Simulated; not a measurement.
A self-consistent single point of Bi2Te3 (R3m, 5 atoms in the cell) with the unnamed code.

Level of theory: PBE (plane waves, PAW; the unnamed code).

```xyz
5
Lattice="10.2929 -2.2010 0.0000 10.2929 2.2010 0.0000 9.8223 0.0000 3.7830" Properties=species:S:1:pos:R:3 pbc="T T T"
Bi    12.2128     0.0000     1.5194
Bi    18.2448     0.0000     2.2698
Te     0.0000     0.0000     0.0000
Te     6.3857     0.0000     0.7944
Te    24.0223     0.0000     2.9886
```

Reference input (self-consistent single point, DFT, PBE, plane waves, default PAW files): basis.ecutwfc = 30.9 Ry; kpoints.mp_grid.grid = 5 5 5; hamiltonian.xc = pbe; hamiltonian.pseudopotentials = {kind: paw} (the program's default PAW files); scf.occupations.method = fermi_dirac; scf.occupations.width = 0.0007 Ry. This run's input differs from it in these lines:

Input for the unnamed code:
```diff
@@ -20,3 +20,3 @@
 scf:
-  occupations: { method: fermi_dirac, width: 0.0007 Ry }
+  occupations: { method: fermi_dirac, width: 0.0367 Ry }
 output:
```

The program printed (abridged):

```
SCF iter   1: F=—  HF=-45734.758594 eV  |F-HF|=—  |Δ(HF+E_count)|=         —  Δρ=3.76e-3  dr2=6.29e-2  ethr=1.77e-3  ⟨swp⟩=12.1  Hψ=5721  notcnv=0
all-band conjugate gradients solve this SCF's bands
preconditioner: auto → LDOS
SCF iter   2: F=—  HF=-45734.744735 eV  |F-HF|=—  |Δ(HF+E_count)|=   1.39e-2  Δρ=1.29e-3  dr2=5.59e-3  ethr=8.06e-5  ⟨swp⟩=2.2  Hψ=1731  notcnv=0
SCF iter   3: F=—  HF=-45734.743182 eV  |F-HF|=—  |Δ(HF+E_count)|=   1.55e-3  Δρ=3.87e-4  dr2=5.72e-4  ethr=7.16e-6  ⟨swp⟩=2.0  Hψ=1550  notcnv=0
SCF iter   4: F=—  HF=-45734.743047 eV  |F-HF|=—  |Δ(HF+E_count)|=   1.34e-4  Δρ=7.44e-5  dr2=1.18e-5  ethr=7.34e-7  ⟨swp⟩=2.4  Hψ=1750  notcnv=0
SCF iter   5: F=—  HF=-45734.743071 eV  |F-HF|=—  |Δ(HF+E_count)|=   2.40e-5  Δρ=1.91e-5  dr2=8.03e-7  ethr=1.51e-8  ⟨swp⟩=2.0  Hψ=1912  notcnv=0
SCF iter   6: F=-45734.743072 eV  HF=-45734.743072 eV  |F-HF|=9.10e-9  |Δ(HF+E_count)|=   2.29e-7  Δρ=3.97e-6  dr2=3.25e-8  ethr=1.28e-10  ⟨swp⟩=10.0  Hψ=5641  notcnv=0
SCF 1 converged in 6 iterations: F = -45734.743072 eV  dr2 = 3.25e-8
Free energy (F): -45734.743072 eV
Internal energy: -45732.886992 eV  (E = F + TS)
E sigma→0 (E₀):  -45733.815032 eV
Entropy (-TS):   -1.856079 eV (-371.216 meV/atom)
Fermi energy:    9.313043 eV
--- Forces (eV/Å), atoms counted from 1 ---
  atom   1  Bi    -0.37494914     0.00000000    -0.04664658
  atom   2  Bi     0.15079578     0.00000000     0.01876017
  atom   3  Te     0.04445976    -0.00000000     0.00553114
  atom   4  Te    -0.22218237     0.00000000    -0.02764121
  atom   5  Te     0.40188162    -0.00000000     0.04999719
--- Stress (GPa, compression-positive) ---
        2.052527      -0.000000      -0.058780
       -0.000000       2.525006       0.000000
       -0.058780       0.000000       2.517693
  P = ⅓ Tr σ = 2.3651 GPa (23.651 kbar)
  The stress holds the Pulay correction. Without it, at fixed plane waves, as pw.x and ABINIT print it: P = 2.3375 GPa
```

The run converged in 6 iterations. Against the reference run the free energy drops by 124 meV/atom, the pressure goes from 1.55 to 2.37 GPa and the largest force goes from 0.382 to 0.405 eV/Å.

The starting cell has typed, rounded lattice constants, without a prior relaxation at this level. Its lattice was rescaled by up to half a per cent. One atom was moved a little off its site on purpose. Spin-orbit coupling is off. The unnamed code's pressure includes its estimate of the finite-basis (Pulay) stress. A gap is left out here, as mesh or smearing make it unsure.
